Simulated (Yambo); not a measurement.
Here is the system:

```
Ba2PCl
1.0
    2.31612     1.33722     7.51973
   -2.31612     1.33722     7.51973
    0.00000    -2.67443     7.51973
P Cl Ba
1 1 2
Direct
  0.50000   0.50000   0.50000
  0.00000   0.00000   0.00000
  0.75884   0.75884   0.75884
  0.24116   0.24116   0.24116
```

Workflow: PBEsol (pw.x of Quantum ESPRESSO, ONCV potentials, scalar-relativistic), then G0W0 in Yambo (4×4×4 Γ-centred k mesh, 146 bands and a 6 Ry block in the screening, 146 bands in G with the Bruneval-Gonze terminator, plasmon pole fitted at 27.2 eV).

Give the PBEsol and G0W0 gaps between the band edges found on this mesh, and say where the edges lie.

Edges: F → F. PBEsol: 1.13 eV; G0W0: 2.18 eV. Convergence of the G0W0 settings was not tested. 

Geometry strained from the cell relaxed with PBEsol, atoms relaxed again.
